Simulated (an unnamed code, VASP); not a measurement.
# InTe2 in two plane-wave programs

One calculation is typed for both programs; each brings its own data sets and cutoff. How far apart do they land? The cell is invented: other elements were put on sites of a known structure type. It may not be a known or stable phase. The cell is taken from a series of VASP runs on this material, whose earlier steps may have relaxed, scaled or displaced it; both programs get it as it stands.

Program: the unnamed code. Level of theory: plane waves, with VASP 6.6.1 beside it; single point at PBE. Results are calculated unless marked as measured.

### Step 1. Starting point

It takes space group P-3m1 (No. 164, trigonal). The conventional cell has a = 4.420 Å, b = 4.420 Å, c = 5.541 Å, α = 90.00°, β = 90.00°, γ = 120.00°. In has 6 Te at 3.02 Å nearest. Nearest to Te lie 3 In at 3.02 Å. Farther neighbours and most contacts between anions are not listed.

### Step 2. VASP: single point, PBE

With cell and atoms fixed, the geometry can't cause a difference; cores, projectors, grids and the points listed under the comparison can.

Lines of VASP's logs that name or quote its potential files are left out.

The input, INCAR:

```
SYSTEM = InTe2
PREC = Accurate
ENCUT = 400
EDIFF = 1E-06
NELM = 100
ISMEAR = -1
SIGMA = 0.05
LREAL = .FALSE.
ALGO = Normal
GGA = PE
NBANDS = 18
LORBIT = 11
LWAVE = .FALSE.
LCHARG = .TRUE.
ISIF = 2
LELF = .TRUE.
LVHAR = .TRUE.
```

The input, POSCAR:

```
InTe2
1.0
    4.4204694269      0.0000000006      0.0000000000
   -2.2102347075      3.8282388254      0.0000000000
    0.0000000000      0.0000000000      5.5414420714
In Te
1 2
Direct
    0.0000000000      0.0000000000      0.0000000000
    0.6666666700      0.3333333300      0.7086077593
    0.3333333300      0.6666666700      0.2913922407
```

The input, KPOINTS:

```
Automatic mesh
0
Gamma
5 5 4
0 0 0
```

Potentials, in the order of the species: In_d and Te (PBE family, release 64).

The run is started by

```sh
$ mpirun -np 1 vasp_std
```

Numbers of over 12 decimals in the logs are rounded to 6 here.

Log:

```text
[banner, memory and clock lines left out]
running    1 mpi-ranks, on    1 nodes
 distrk:  each k-point on    1 cores,    1 groups
 distr:  one band on    1 cores,    1 groups

 POSCAR found type information on POSCAR InTe
 POSCAR found :  2 types and       3 ions
 LDA part: xc-table for (Slater+PW92), standard interpolation
 POSCAR, INCAR and KPOINTS ok, starting setup
 FFT: planning ... GRIDC
 FFT: planning ... GRID_SOFT
 FFT: planning ... GRID
 WAVECAR not read
 entering main loop
       N       E                     dE             d eps       ncg     rms          rms(c)
DAV:   1     0.154843664394E+03    0.15484E+03   -0.90580E+03   620   0.107E+03
DAV:   2     0.353005092656E+01   -0.15131E+03   -0.14793E+03   676   0.276E+02
DAV:   3    -0.890304290160E+01   -0.12433E+02   -0.12056E+02   804   0.838E+01
DAV:   4    -0.930276549874E+01   -0.39972E+00   -0.39921E+00   864   0.159E+01
DAV:   5    -0.930933791628E+01   -0.65724E-02   -0.65713E-02   794   0.184E+00    0.710E+00
DAV:   6    -0.925420529544E+01    0.55133E-01   -0.14589E-01   762   0.626E+00    0.436E+00
DAV:   7    -0.925565569171E+01   -0.14504E-02   -0.70799E-02   812   0.297E+00    0.396E-01
DAV:   8    -0.925472326054E+01    0.93243E-03   -0.10725E-02   782   0.142E+00    0.236E-01
DAV:   9    -0.925496340864E+01   -0.24015E-03   -0.81652E-04   680   0.181E-01    0.666E-02
DAV:  10    -0.925500016929E+01   -0.36761E-04   -0.58703E-05   820   0.540E-02    0.315E-02
DAV:  11    -0.925501624679E+01   -0.16077E-04   -0.20917E-05   648   0.272E-02    0.381E-03
DAV:  12    -0.925501669287E+01   -0.44608E-06   -0.49752E-07   628   0.565E-03
   1 F= -.92550167E+01 E0= -.92493557E+01  d E =-.113220E-01
```

From OUTCAR (step 2):

```text
ion  position               nearest neighbor table
   1  0.000  0.000  0.000-   2 3.02   3 3.02   2 3.02   3 3.02   2 3.02   3 3.02
   2  0.667  0.333  0.709-   1 3.02   1 3.02   1 3.02   3 3.44   3 3.44   3 3.44
   3  0.333  0.667  0.291-   1 3.02   1 3.02   1 3.02   2 3.44   2 3.44   2 3.44

  LATTYP: Found a hexagonal cell.
 ALAT       =     4.4204694269
 C/A-ratio  =     1.2535867882

 Subroutine GETGRP returns: Found 12 space group operations
 (whereof 12 operations were pure point group operations)

The static configuration has the point symmetry D_3d.

 Found     17 irreducible k-points:

   k-points           NKPTS =     17   k-points in BZ     NKDIM =     17   number of bands    NBANDS=     18

   dimension x,y,z NGX =    30 NGY =   30 NGZ =   36
   dimension x,y,z NGXF=    60 NGYF=   60 NGZF=   72

   ENCUT  =  400.0 eV  29.40 Ry    5.42 a.u.   7.21  7.21  9.04*2*pi/ulx,y,z

   NELECT =      25.0000    total number of electrons

 k-points in reciprocal lattice and weights: Automatic mesh
   0.00000000  0.00000000  0.00000000       0.010
   0.20000000 -0.00000000  0.00000000       0.060
   0.40000000  0.00000000  0.00000000       0.060
   0.20000000  0.20000000  0.00000000       0.060
   0.40000000  0.20000000  0.00000000       0.060
   0.00000000  0.00000000  0.25000000       0.020
   0.20000000 -0.00000000  0.25000000       0.060
   0.00000000  0.20000000  0.25000000       0.060
   0.40000000  0.00000000  0.25000000       0.060
[...]
0.20000000  0.20000000  0.50000000       0.060
   0.40000000  0.20000000  0.50000000       0.060

 average (electrostatic) potential at core
       1 -95.2446       2 -88.3514       3 -88.3514

 E-fermi :   6.1191

 k-point     1 :       0.0000    0.0000    0.0000
  band No.  band energies     occupation
    ...
      8       0.7186      2.00000
      9       4.6639      2.00000
     10       4.6639      2.00000
     11       5.2855      2.00000
     12       5.2855      2.00000
     13       6.5198      0.00066
     14       6.5682      0.00025
     15       8.7899      0.00000
     16      10.2963      0.00000
     17      10.2963      0.00000
    ...

 k-point     2 :       0.2000   -0.0000    0.0000
  band No.  band energies     occupation
    ...
      8       0.9108      2.00000
      9       2.8871      2.00000
     10       3.7915      2.00000
     11       4.1553      2.00000
     12       5.9659      1.91075
     13       6.5234      0.00062
     14       7.9775      0.00000
     15       9.3111      0.00000
     16      10.2109      0.00000
     17      10.2740      0.00000
    ...

 k-point     3 :       0.4000    0.0000    0.0000
  band No.  band energies     occupation
    ...
      8       0.6001      2.00000
      9       2.7064      2.00000
     10       3.1102      2.00000
     11       3.2022      2.00000
     12       4.6658      2.00000
     13       6.2415      0.15903
     14       7.7255      0.00000
     15       9.5506      0.00000
     16       9.9379      0.00000
     17      10.0955      0.00000
    ...

  Total       -0.1756776     -0.1756776      0.3038019     -0.0000000     -0.0000000      0.0000000
  in kB       -3.0014883     -3.0014884      5.1905202     -0.0000000     -0.0000000      0.0000000
  external PRESSURE =      -0.2708188 kB  Pullay stress =       0.0000000 kB

  energy-cutoff  :      400.00
  volume of cell :       93.78
      direct lattice vectors                 reciprocal lattice vectors
     4.420469427  0.000000001  0.000000000     0.226220318  0.130608361  0.000000000
    -2.210234708  3.828238825  0.000000000    -0.000000000  0.261216723  0.000000000
     0.000000000  0.000000000  5.541442071     0.000000000  0.000000000  0.180458442

 POSITION                                       TOTAL-FORCE (eV/Angst)
 -----------------------------------------------------------------------------------
      0.00000      0.00000      0.00000         0.000000      0.000000      0.000000
      2.21023      1.27608      3.92671         0.000000      0.000000     -0.135061
     -0.00000      2.55216      1.61473        -0.000000     -0.000000      0.135061
 -----------------------------------------------------------------------------------
    total drift:                                0.000000      0.000000      0.000000

  FREE ENERGIE OF THE ION-ELECTRON SYSTEM (eV)
  ---------------------------------------------------
  free  energy   TOTEN  =        -9.2550166929 eV

  energy  without entropy=       -9.2436946970  energy(sigma->0) =       -9.24935569

 total charge
# of ion       s       p       d       tot
------------------------------------------
    1        0.839   0.578   9.880  11.296
    2        1.404   1.890   0.029   3.323
    3        1.404   1.890   0.029   3.323
--------------------------------------------------
tot          3.647   4.357   9.938  17.942

[... 3 further parts left out ...]
```

The run ends at a pressure of -0.03 GPa, with forces up to 0.14 eV/Å.

### Step 3. The unnamed code: single point, PBE

The unnamed code runs on its default PAW (the set named soft_2) files.

The same cell, functional, mesh and smearing now go to the unnamed code, which takes its cutoff from its data sets.

The input, input.yaml:

```yaml
crystal:
  lattice:
    - [4.4204694269, 6.0e-10, 0.0]
    - [-2.2102347075, 3.8282388254, 0.0]
    - [0.0, 0.0, 5.5414420714]
  atoms:
    - { symbol: In, position: [0.0, 0.0, 0.0] }
    - { symbol: Te, position: [0.66666667, 0.33333333, 0.7086077593] }
    - { symbol: Te, position: [0.33333333, 0.66666667, 0.2913922407] }
hamiltonian:
  xc: pbe
  pseudopotentials: { kind: paw }
kpoints:
  mp_grid: { grid: [5, 5, 4] }
scf:
  occupations: { method: fermi_dirac, width: 0.05 }
  n_extra_bands: 4
output:
  forces: true
  stress: true
  eigenvalues: true
```

The run is started by

```sh
$ dft run input.yaml --threads 2 --pin off --max-ram 4608MiB --backend cpu --events-out ev --progress --plain --runs-dir out
```

Log:

```text
Warning: the atoms were moved onto the symmetric positions of the space group found under crystal.symmetry.tolerance 1.0e-5 (fractional; no operation is sought that the atoms, as they stand in a round, miss by more than twice it, and no atom is moved by as much as it), and the run uses the moved positions. Before a round's move an operation carried an atom to 4.42e-8 Å from where it should land, the largest such dist [...]
scf.n_extra_bands = 4 over 23 filled bands (N_el = 45.0): the run solves 27 bands
Engine: dft, aarch64-unknown-linux-gnu
Pseudopotentials: kind: paw
Pseudopotential: In, paw, valence charge 13, recommended cutoff 420 eV (normal), In.paw
Pseudopotential: Te, paw, valence charge 16, recommended cutoff 420 eV (normal), Te.paw
Functional definition: PBE
  parameter kappa = 0.804
  parameter beta = 0.066725
  exchange = pbe_x(kappa = kappa, mu = beta*pi^2/3)
  correlation = pbe_c(beta = beta)
Crystal: 3 atoms, lattice volume = 93.776 Å³
Basis set: ecut = 420 eV, 1849 PW (Γ), exchange–correlation on 60×60×80 points (8 copies of the dense FFT grid, shifted against one another)
Bands: 27, of which v1, the nominal top of the filled ones, is band 23 counted from 1 (22 counted from 0)
Symmetry: 12 space group operations
Space group: P-3m1 (ITA 164), of the structure as read, at distance tolerance 4.5e-5 Å
k-points: 17 of 100
Non-local potential: In, projectors of the file, l = 0: 2, l = 1: 2, l = 2: 2, l = 3: 2
Non-local potential: Te, projectors of the file, l = 0: 2, l = 1: 2, l = 2: 2, l = 3: 2
PAW form: soft (Blöchl's): semilocal exchange-correlation on the pseudo side does not see the compensation charge
PAW one-centre angular grid: In, 590 points (default); XC on 64 Gauss nodes
PAW one-centre angular grid: Te, 590 points (default); XC on 64 Gauss nodes
Initial density: superposition of atomic densities (neutral atoms: chi_scale 0, normalization atom), corrected by the library's trained network
Initial wavefunctions: pseudopotential atomic-orbital guess
Functional: x = pbe(κ = 0.804, μ = 0.219515), c = pbe(β = 0.066725)
SCF iter   1: F=—  HF=-19558.172108 eV  |F-HF|=—  |Δ(HF+E_count)|=         —  Δρ=7.98e-4  dr2=4.38e-4  ethr=1.77e-3  ⟨swp⟩=7.1  Hψ=2090  notcnv=0
preconditioner: auto → LDOS  [insulator: Δε(μ)=0.159 eV  Ē_g=12.136 eV  σ=0.050 eV  W_gap=0.61  n_scr=22 (ndim 8)  ℏωp=19.2 eV  f_vac=0.020  D(μ)=1.22/eV (n_scr^D=2)  ε∞_Penn≈3.5  β→1.0]
SCF iter   2: F=—  HF=-19558.170263 eV  |F-HF|=—  |Δ(HF+E_count)|=   1.84e-3  Δρ=7.49e-4  dr2=4.25e-4  ethr=9.73e-7  ⟨swp⟩=3.1  Hψ=1183  notcnv=0
SCF iter   3: F=—  HF=-19558.170030 eV  |F-HF|=—  |Δ(HF+E_count)|=   2.33e-4  Δρ=9.59e-5  dr2=1.17e-5  ethr=9.44e-7  ⟨swp⟩=2.0  Hψ=842  notcnv=0
SCF iter   4: F=—  HF=-19558.170038 eV  |F-HF|=—  |Δ(HF+E_count)|=   7.94e-6  Δρ=7.43e-5  dr2=1.16e-5  ethr=2.60e-8  ⟨swp⟩=2.1  Hψ=853  notcnv=0
iter 5 did not close the SCF: its close was put off for the readings that it lacked (scf_convergence_deferred on its scf_iter line)
SCF iter   5: F=-19558.170035 eV  HF=-19558.170035 eV  |F-HF|=8.39e-9  |Δ(HF+E_count)|=   3.50e-6  Δρ=1.05e-5  dr2=9.25e-8  ethr=2.57e-8  ⟨swp⟩=2.0  Hψ=842  notcnv=0
SCF iter   6: F=-19558.170035 eV  HF=-19558.170035 eV  |F-HF|=7.53e-9  |Δ(HF+E_count)|=   3.20e-8  Δρ=3.80e-6  dr2=1.01e-8  ethr=2.06e-10  ⟨swp⟩=4.1  Hψ=1985  notcnv=0
SCF 1 converged in 6 iterations: F = -19558.170035 eV  dr2 = 1.01e-8
  greatest PAW one-centre occupation: 0.998 electrons in one spin orbital (limit 2), on the Te atom at site 2 (counted from 0), in its partial waves of l = 2
SCF converged after 6 iterations
Free energy (F): -19558.170035 eV
Harris-Foulkes:  -19558.170035 eV  (|F-HF|=7.53e-9)
Internal energy: -19558.158632 eV  (E = F + TS)
E sigma→0 (E₀):  -19558.164334 eV
Entropy (-TS):   -0.011403 eV (-3.801 meV/atom)
Fermi energy:    8.916287 eV
--- Per-component energies (eV) ---
  E_band       = -553.544178
  E_kinetic    = 602.425946
  E_local      = -3627.772670  (includes V_loc(G=0)·N_el)
  E_nonlocal   = -253.170810
  E_hartree    = 2047.598772
  E_xc         = -462.803478
  E_vxc        = -306.184860  (∫ρ·V_xc dr)
  E_paw        = -13480.048616  (= ΣΔE_a)
  E_vpaw       = -1064.036013  (= ΣTr[D̂ρ^β])
  E_aug_tail   = -0.000314  (compensation charges beyond the density's cutoff)
  E_ewald      = -4384.387462
  E_smearing   = -0.011403  (= −TS)
  E_closure    = -0.000000  (closes the sum)
  Σ components = -19558.170035   (vs F -19558.170035, Δ=0.00e0)
--- Forces (eV/Å), atoms counted from 1 ---
  atom   1  In     0.00000000     0.00000000     0.00000000
  atom   2  Te    -0.00000000     0.00000000    -0.12802062
  atom   3  Te     0.00000000    -0.00000000     0.12802062
  max |Σ_I F_I| component: 2.89e-19 eV/Å
--- Stress (GPa, compression-positive) ---
       -0.271288      -0.000000       0.000000
       -0.000000      -0.271288      -0.000000
       -0.000000       0.000000       0.562130
  P = ⅓ Tr σ = 0.0065 GPa (0.065 kbar)
--- Band table (eV; the first three rows and the last of 17) ---
  k-point 0: bands = [... 19 lower, 7.4609, 8.0833, 8.0833, 9.3243, 9.3603, 11.5983, 13.1028, 13.1028]
  k-point 1: bands = [... 19 lower, 7.4227, 8.0369, 8.2758, 8.2758, 10.2813, 11.6014, 12.4317, 12.4317]
  k-point 2: bands = [... 19 lower, 7.3999, 7.3999, 8.4758, 8.4758, 10.9815, 11.3637, 11.9020, 11.9020]
  k-point 16: bands = [... 19 lower, 5.1738, 5.5896, 9.2168, 9.2182, 11.2555, 13.2763, 13.7518, 14.0165]
```

Wall time 1.2 s (2 threads of Arm Neoverse V2, shared host); peak memory 0.37 GiB.

The run ends at a pressure of 0.01 GPa, with forces up to 0.13 eV/Å.

### Step 4. Differences

Known differences besides the potentials themselves: the data sets hold 45 valence electrons in the unnamed code (default PAW (the set named soft_2) files) and 25 in VASP; the cutoff is 420 eV in the unnamed code and 400 eV in VASP; VASP leaves aspherical gradient terms in its spheres out (LASPH is not set), the unnamed code keeps them. Total energies have different zeros and are not compared.

Compared:

```csv
quantity,unnamed code,VASP,difference
pressure (GPa),0.01,-0.03,+0.03
```

Forces (eV/Å; atoms numbered as in POSCAR):

```csv
atom,"unnamed code x, y, z","VASP x, y, z"
In1,"0.000, 0.000, 0.000","0.000, 0.000, 0.000"
Te2,"0.000, 0.000, -0.128","0.000, 0.000, -0.135"
Te3,"0.000, 0.000, 0.128","0.000, 0.000, 0.135"
```

The forces differ by 3.3 meV/Å r.m.s., which is 5.2 % of the r.m.s. force of 0.06 eV/Å (both taken over all components). The unnamed code's pressure holds a Pulay correction of 0.03 GPa; VASP's holds none.

### Step 5. Results

* r.m.s. force difference (single point, PBE): 3.3 meV/Å

The r.m.s. force difference is 3.3 meV/Å (single point, PBE), within the 12 meV/Å picked in this series as the mark of a large difference. Such differences can come from data sets, numerical settings and the points named under the comparisons, not from the functional's error against experiment.

[Lines on the potential files, build, host, timing and source positions are cut from VASP's logs without a mark.]

[Logs are printed without paths, hosts, clocks, repeated set-up lines and the standing remarks that a program may print on its own settings, such as how far it seeks lower states.]

[Hosts, paths, dates, database ids (printed as entryN), source tags and the programs' standing remarks are cut or masked in the printed files.]
